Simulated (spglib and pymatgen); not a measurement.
**Tb2HfAl9: one structure**

The cell below is in an arbitrary setting: basis, origin, orientation and order of atoms are not standard.

```xyz
12
Lattice="0.1630 -3.2738 -2.6541 9.0103 2.6471 -9.4138 12.0113 0.8724 -7.0405" Properties=species:S:1:pos:R:3 pbc="T T T"
Al    15.4491    -0.1916   -13.3193
Al    10.8407     0.3073   -10.8666
Al     9.3619     1.0091    -8.4720
Al    12.4641    -0.2977   -13.3718
Al     6.4227    -0.9579    -6.2264
Al     4.8567    -0.3144    -3.7651
Al     8.0462    -1.5629    -8.7315
Al    12.2596     1.0568    -8.3529
Al    18.4755     1.8337   -15.6316
Hf    10.9439    -1.5151    -8.6124
Tb    13.8509     0.4303   -10.8334
Tb    16.8842     2.4603   -13.1511
```

Determine the space group and list the independent atoms.

Tetragonal, point group 4/mmm, Pearson symbol tP12; the primitive cell holds 12 atoms. Sites, in one of the equivalent choices of origin:

Space group P4/mmm (No. 123); a = 4.2176 Å, b = 4.2176 Å, c = 12.6105 Å, α = 90.00°, β = 90.00°, γ = 90.00°

```
atom  site  symmetry       x       y       z
----  ----  --------  ------  ------  ------
Tb      2g       4mm  0.0000  0.0000  0.3286
Hf      1a     4/mmm  0.0000  0.0000  0.0000
Al      1c     4/mmm  0.5000  0.5000  0.0000
Al      2h       4mm  0.5000  0.5000  0.3322
Al      4i      2mm.  0.0000  0.5000  0.1579
Al      2e      mmm.  0.0000  0.5000  0.5000
```

Coordinates from mp-1217682 of the Materials Project (computed, not measured). Worked out with spglib and pymatgen to 0.01 Å.
